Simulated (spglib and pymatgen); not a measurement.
A powder of HgPPd5 is tetragonal.

Simulated powder pattern, Cu Kα, λ = 1.54184 Å (kinematic, ideal powder, no thermal factors, no anomalous dispersion; the 18 strongest lines at most, above 1 %, up to 2θ = 90°):

```csv
2θ (°),I/Imax (%)
12.54,16
25.84,11
34.53,63
38.24,28
41.21,100
45.94,47
47.81,2.7
51.79,5.4
53.46,3.1
61.26,27
62.21,3.6
67.00,15
71.71,8.0
75.43,18
77.60,12
79.85,12
81.77,26
89.47,4.7
```

What lattice and cell parameters give these lines?

Centring P, a = b = 3.951 Å, c = 7.061 Å, α = β = γ = 90.00°. Lines: 12.54° (001), 25.84° (101), 34.53° (111), 38.24° (003), 41.21° (112), 45.94° (200), 47.81° (201), 51.79° (004), 53.46° (211), 61.26° (203), 62.21° (114), 67.00° (220), 71.71° (204), 75.43° (115), 77.60° (311), 79.85° (223), 81.77° (312), 89.47° (224). The structure behind the pattern has space group P4/mmm (No. 123); the lines alone need not fix it.

Coordinates from mp-1025302 of the Materials Project (computed, not measured). By spglib and pymatgen, symprec 0.01 Å.
